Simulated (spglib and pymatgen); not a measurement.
# BiSb3F20 structure problem

BiSb3F20: monoclinic, a = 9.4987 Å, b = 14.0964 Å, c = 5.0436 Å, α = 90.00°, β = 98.31°, γ = 90.00°.

Problem. Give the spacings of the planes (-2 -1 3) and (312) and the angle between them.

Solution. d(-2 -1 3) = 1.634 Å, d(312) = 1.812 Å, angle between normals 57.1°; both lie in the zone [-5 13 1].

Problem. Give the spacings of the planes (-1 0 1) and (012) and the angle between them.

Solution. d(-1 0 1) = 4.698 Å, d(012) = 2.457 Å, angle between normals 31.1°; both lie in the zone [-1 2 -1].

Problem. Give the spacings of the planes (-2 2 3) and (3 0 -1) and the angle between them.

Solution. d(-2 2 3) = 1.602 Å, d(3 0 -1) = 2.845 Å, angle between normals 134.7°; both lie in the zone [-2 7 -6].

The structure is the DFT-relaxed one (GGA, GGA+U or r2SCAN) of Materials Project entry mp-1227565. Worked out with spglib and pymatgen to 0.01 Å.
